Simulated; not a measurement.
Members of the series Al-XY, Y = fluoro; each row names its spin state. Isolated molecules, 0 K electronic values unless said otherwise. One relaxed conformer stands for each flexible species; it need not be the lowest. Strings in code marks are SMILES.

Quantity: adiabatic spin-state energy, in eV. The DFT solution of `[F][Al-][AlH2]` is unstable or spin-contaminated; the geometry comes from it. HF references are unrestricted for open shells and restricted for singlets. The restricted reference of `[F][Al-][F]`, `[NH2][Al-][F]`, `N#[C][Al-][F]`, `[F][Al-][SH]`, `[C-]#[N+][Al-][F]` and `[F][Al-][AlH2]` is unstable towards unrestricted orbitals.

A: `N#[C][Al-][F]`: multiplicity 3 minus multiplicity 1
B: `[F][Al-][SH]`: multiplicity 3 minus multiplicity 1
C: `[F][Al-][AlH2]`: multiplicity 3 minus multiplicity 1
D: `[F][Al-][F]`: multiplicity 3 minus multiplicity 1
E: `[C-]#[N+][Al-][F]`: multiplicity 3 minus multiplicity 1
F: `[NH2][Al-][F]`: multiplicity 3 minus multiplicity 1

Problem. Put the candidates in order of adiabatic spin-state energy, lowest first, for frozen-core CCSD(T)/aug-cc-pVDZ // PBE0-D3(BJ)/def2-TZVPD.

Solution. C (0.233 eV), A (1.51 eV), F (1.74 eV), B (1.79 eV), E (1.84 eV), D (1.96 eV)
